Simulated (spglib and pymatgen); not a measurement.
Space group P-62m (No. 189); a = 5.7471 Å, b = 5.7471 Å, c = 3.3140 Å, α = 90.00°, β = 90.00°, γ = 120.00°

| atom | site | symmetry | x | y | z |
|---|---|---|---|---|---|
| Co | 3f | m2m | 0.2616 | 0.2616 | 0.0000 |
| Ni | 3g | m2m | 0.6049 | 0.6049 | 0.5000 |
| P | 2c | -6.. | 0.3333 | 0.6667 | 0.0000 |
| P | 1b | -62m | 0.0000 | 0.0000 | 0.5000 |

Question: What layers does a cut along (110) meet, and what is the surface unit cell?

Answer: Surface mesh 3.314 Å × 9.954 Å, angle 90.0°, area 32.99 Å². The stacking repeats (up to a lateral shift) every 2.874 Å. Layers (atoms within 0.1 Å grouped), per mesh:

| layer | height (Å) | atoms | gap to next (Å) |
|---|---|---|---|
| 1 | 0.00 | P3 | 0.60 |
| 2 | 0.60 | Ni | 0.53 |
| 3 | 1.14 | Ni2 | 0.37 |
| 4 | 1.50 | Co | 0.62 |
| 5 | 2.12 | Co2 | 0.75 |

Coordinates from mp-1226037 of the Materials Project (computed, not measured). (spglib and pymatgen; tolerance 0.01 Å.)
